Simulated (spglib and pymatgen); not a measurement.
Total pair distribution g(r) of the ideal crystal, all pairs weighted alike, broadened by a Gaussian of σ = 0.08 Å:

```
r (Å) | g(r)
      2.0 |  0.00
      2.1 |  0.01
      2.2 | # 0.19
      2.3 | ########## 1.47
      2.4 | ##################### 3.06
      2.5 | ############ 1.74
      2.6 | ## 0.25
      2.7 |  0.01
      2.8 |  0.00
      2.9 |  0.00
      3.0 |  0.00
      3.1 |  0.00
      3.2 |  0.00
      3.3 |  0.01
      3.4 | ## 0.26
      3.5 | ############# 1.86
      3.6 | ############################## 4.31
      3.7 | ######################### 3.57
      3.8 | ########### 1.53
      3.9 | ########## 1.43
      4.0 | ########### 1.57
      4.1 | ############# 1.82
      4.2 | #################### 2.91
      4.3 | ############### 2.14
      4.4 | ####### 0.96
      4.5 | ### 0.48
      4.6 | # 0.21
      4.7 | ## 0.33
      4.8 | ##### 0.68
      4.9 | ##### 0.74
      5.0 | # 0.21
      5.1 | # 0.14
      5.2 | ## 0.35
      5.3 | ## 0.22
      5.4 | ## 0.24
      5.5 | #### 0.59
      5.6 | #### 0.57
      5.7 | ####### 1.01
      5.8 | ############ 1.68
      5.9 | ############## 2.03
      6.0 | ############## 1.96
```

To which candidate does the pair distribution belong?
A. Cs3Li2Cl5, Cm (No. 8), a = 7.2462 Å, b = 24.5773 Å, c = 4.2438 Å, α = γ = 90.00°, β = 125.82°
B. LiMo6Cl13, P-1 (No. 2), a = 8.9090 Å, b = 9.0712 Å, c = 13.9808 Å, α = 95.60°, β = 102.92°, γ = 113.73°
C. CsLi2Cl3, Immm (No. 71), a = 4.5484 Å, b = 5.1947 Å, c = 12.2972 Å, α = β = γ = 90.00°
D. Cs2Li3Br5, C2/m (No. 12), a = 15.7488 Å, b = 4.3474 Å, c = 10.0645 Å, α = γ = 90.00°, β = 114.95°

A, Cs3Li2Cl5, Cm (No. 8), a = 7.2462 Å, b = 24.5773 Å, c = 4.2438 Å, α = γ = 90.00°, β = 125.82°

Other candidates: LiMo6Cl13, DFT-relaxed, Materials Project mp-680167; Cs2Li3Br5, DFT-relaxed, Materials Project mp-571409; CsLi2Cl3, DFT-relaxed, Materials Project mp-569117.

Structure: Materials Project mp-570756, relaxed with DFT. Worked out with spglib and pymatgen to 0.01 Å.
